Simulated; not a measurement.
This concerns the energy of the reaction as written. Reaction: 2 B (R-3m) + 2 N2 (gas) → cell A. A negative value means that the right-hand side lies lower.

Cell A: a sheet of composition B2N4, 6 atoms, square cell of 3.62 Å (13.1 Å²), symmetry P-42₁m within 0.02 Å, 1.3 Å thick under 16 Å of vacuum, in-plane vectors relaxed; planes from bottom to top: N2 | B2 | N2; a model cell; partly filled levels (a metallic host or states in the gap) with PBE; spin state with PBE: run without spin, k-point mesh 10×10×1.
```xyz
6
Lattice="3.6175 0.0000 0.0000 0.0000 3.6175 0.0000 0.0000 0.0000 17.2000" Properties=species:S:1:pos:R:3 pbc="T T T"
B      0.0000     0.0000     8.6000
B      1.8088     1.8088     8.6000
N      0.4740     2.2827     9.2330
N      3.1435     1.3348     9.2330
N      2.2827     3.1435     7.9670
N      1.3348     0.4740     7.9670
```

Reference: B (R-3m), 12 atoms in the cell, k-point mesh 8×8×8 on the run's own vectors. Conventional cell: a = 4.899 Å, b = 4.899 Å, c = 12.546 Å, α = 90.00°, β = 90.00°, γ = 120.00°.

Reference: an isolated N2 molecule (singlet) in a box of 11 × 11 × 13 Å.

All numbers come from an electronic-structure code, plane waves with PAW, the program's default PAW set, cutoff 420 eV, 500 eV for r2SCAN. The structures are at rest with PBE; other levels are single points on them, but for the rows marked own geometry. Neutral cells; Fermi-Dirac smearing of at most 0.05 eV in the solids, energies taken to zero width. The lattices are those relaxed with PBE, so at other levels the solids can be strained, which adds to the spread. A dispersion term (D3(BJ), or D4 for r2SCAN) was computed beside these levels and is taken off wherever the name lacks it. The PAW files were made for PBE and serve at the other functionals too. Space groups of crystals are read within 0.01 Å. No zero-point or thermal terms. The structures are the rest points that the relaxations reached, not proven lowest. Cell A has symmetry P-42₁m within 0.02 Å and got no random move, so less symmetric positions, which may lie lower, weren't tried.

Levels: PBE, PBE+D3(BJ), LDA, RPBE, r2SCAN, r2SCAN (own geometry).

Problem. Is the change downhill or uphill at each level?

Solution. downhill: PBE (-0.58), PBE+D3(BJ) (-0.65), LDA (-2.57), r2SCAN (-0.65), r2SCAN (own geometry) (-0.65); uphill: RPBE (0.27) (values in eV; within 0.05 eV of zero counts as too close to call). The levels shown span 2.84 eV, from LDA (-2.57) to RPBE (0.27). They disagree on the sign.
